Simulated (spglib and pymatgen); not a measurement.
Space group P2₁/c (No. 14); a = 5.854 Å, b = 5.853 Å, c = 10.131 Å, α = γ = 90.00°, β = 125.15°

| atom | site | symmetry | x | y | z |
|---|---|---|---|---|---|
| Sr | 4e | 1 | 0.2556 | 0.0256 | 0.2527 |
| Lu | 2c | -1 | 0.0000 | 0.0000 | 0.5000 |
| Nb | 2b | -1 | 0.5000 | 0.5000 | 0.5000 |
| O | 4e | 1 | 0.3350 | 0.2802 | 0.0345 |
| O | 4e | 1 | 0.2647 | 0.7964 | 0.0398 |
| O | 4e | 1 | 0.1884 | 0.4859 | 0.2604 |

### Question
Do the factor-group analysis of the Γ-point phonons.

### Answer
Point group 2/m, 20 atoms in the primitive cell, 60 modes. Γ = 12Ag + 12Bg + 18Au + 18Bu. Acoustic: Au + 2Bu. IR active: 17Au + 16Bu. Raman active: 12Ag + 12Bg. Silent: none. (Labels as in phonopy's character tables, standard setting.)

Coordinates from mp-1188959 of the Materials Project (computed, not measured). (spglib and pymatgen; tolerance 0.01 Å.)
